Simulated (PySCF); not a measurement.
Gas-phase reaction: C₃H₆ (cyclic) → 2 H + C₃H₄ (allene)

Method: PySCF energies plus ideal-gas RRHO corrections (1 bar). Table values come from the NASA 1993 polynomials. † marks an energy on the PBE0/def2-TZVP geometry and frequencies. CCSD(T) freezes the core. Open shells (unrestricted): H (multiplicity 2); the rest are closed-shell singlets. CCSD(T) isn't extrapolated to the basis-set limit; its ΔH°(298 K) is 558.9 kJ in def2-SVP and 567.6 kJ in def2-TZVPP. The harmonic model lacks anharmonicity and excited electronic states, which grow with temperature; levels with a mode under 35 cm⁻¹ are left out.

ΔH° and ΔS° at 298 K: table 574 kJ, 236 J/K; CCSD(T)/def2-SVP† 559 kJ, 235 J/K; CCSD(T)/def2-TZVPP† 568 kJ, 235 J/K; M06-2X/def2-TZVP† 574 kJ, 235 J/K.

With the heat capacities included, give log10 K at 500, 1000, 1600, 1800, 2000 K for each.


| T (K) | table | CCSD(T)/def2-SVP† | CCSD(T)/def2-TZVPP† | M06-2X/def2-TZVP† |
|---|---|---|---|---|
| 500 | -47.4 | -45.9 | -46.8 | -47.5 |
| 1000 | -16.8 | -16.0 | -16.5 | -16.8 |
| 1600 | -5.2 | -4.7 | -5.0 | -5.2 |
| 1800 | -3.0 | -2.6 | -2.8 | -3.0 |
| 2000 | -1.3 | -0.9 | -1.1 | -1.3 |
Ten kJ in ΔG° is worth 1.04 decades in K at 500 K and 0.26 at 2000 K. Holding ΔH° and ΔS° at their 298 K values would give -2.7 (table), -2.3 (CCSD(T)/def2-SVP†), -2.5 (CCSD(T)/def2-TZVPP†) at 2000 K.
